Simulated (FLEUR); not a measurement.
Input and output of a self-consistent single point for BeSe (F-43m, 2 atoms in the cell) (FLEUR).

Method: PBE, all-electron FLAPW (FLEUR), scalar-relativistic valence with spin-orbit coupling in second variation (FLEUR).

```xyz
2
Lattice="0.0000 2.5700 2.5700 2.5700 0.0000 2.5700 2.5700 2.5700 0.0000" Properties=species:S:1:pos:R:3 pbc="T T T"
Be     0.0000     0.0000     0.0000
Se     1.2850     1.2850     1.2850
```

Reference input (self-consistent single point, DFT, PBE, all-electron FLAPW (FLEUR), scalar-relativistic valence): Kmax = 4.4 1/bohr; GmaxXC = 13.2 1/bohr; xcFunctional = pbe; jspins = 1; l_soc = F; mode = hist; fermiSmearingEnergy = 0.00183747 Htr; mesh (inpgen div1-3) = 9 9 9; inpgen gamma flag = false; Gmax = 13.2 1/bohr; numbands = 0; maxIterBroyd = 15. This run's input differs from it in these lines:

```diff
@@ -15,2 +15,3 @@
 &kpt div1=9 div2=9 div3=9 /
+&soc 0.0 0.0 /
 &end /
@@ -28,5 +29,5 @@
       <magnetism jspins="1"/>
-      <soc l_soc="F" theta="0.0" phi="0.0" spav="F"/>
+      <soc l_soc="T" theta="0.0" phi="0.0" spav="F"/>
       <expertModes spex="0" secvar="F"/>
-      <geometryOptimization l_f="T" forcealpha="1.0" forcemix="BFGS" epsdisp="0.00001" epsforce="0.00001"/>
+      <geometryOptimization l_f="F" forcealpha="1.0" forcemix="BFGS" epsdisp="0.00001" epsforce="0.00001"/>
       <ldaU l_linMix="F" mixParam="0.05" spinf="1.0"/>
```

Output, abridged:

```
 Iteration:     1   Distance:       6.34254947 me/bohr^3
 Iteration:     2   Distance:       5.98715078 me/bohr^3
 Iteration:     3   Distance:       0.90434915 me/bohr^3
 Iteration:     4   Distance:       0.63464779 me/bohr^3
 Iteration:     5   Distance:       0.50018164 me/bohr^3
   [... 6 lines left out ...]
 Iteration:    12   Distance:       0.00013023 me/bohr^3
 Iteration:    13   Distance:       0.00001399 me/bohr^3
 Iteration:    14   Distance:       0.00001373 me/bohr^3
 Iteration:    15   Distance:       0.00000106 me/bohr^3
 Run finished successfully
 Stop message:
   all done

[file out, last iteration]
             iter=     15
[...]
          total density-effective poten   -3.9156204448E+03
          total charge density-energy d   -9.0973808400E+01
 Updated energy parameters for spin:           1
[...]
 fermi energy and band-weighting factors:
   [... 5 lines left out ...]

[...]
FERMIE:
          first approx. to ef    (T=0)  :   0.196430 htr   (energy of the highest occ. eigenvalue)
          number of occ. states  (T=0)  :       3330
          first approx. to seigv (T=0)  : -30.557763 htr
          sum of weights of occ. states :  18.000000
          sum of semicore charge        :   0.000000 e
FERHIS:  Fermi-Energy by histogram:
          bandgap                     :   0.130885 htr
   [... lines left out ...]
          charge neutrality (T=0)     :   0.000000    (zero if the highest occ. eigenvalue is "entirely" occupied)
 Direct bandgap for spin            1 :   0.15616760125286078       Htr
 ---->    free energy=                     -2445.0475065986 htr
   [... lines left out ...]
 TOTAL FORCE FOR ATOM TYPE=  2  X=  2.428   Y=  2.428   Z=  2.428
                       FX_TOT= 0.000000 FY_TOT= 0.000000 FZ_TOT= 0.000000
No new postions, force convergence required= 0.00001; max force distance= 0.00000
---->    distance of charge densities for spin  1                 it=   15:     0.000001 me/bohr**3
GENERALIZED ANDERSON MIXING: alpha=   0.05000 History-length=0
     ******* it= 15  is completed********
```

The run converged in 15 iterations. 

The starting cell has typed, rounded lattice constants, without a prior relaxation at this level. Values depend on the basis (sphere radii, cutoffs, local orbitals), which need not be converged.

These are the values that this program gave, and no reference: the default basis lacks the next d shell.

Cost on one core of a shared machine: roughly 3 min.
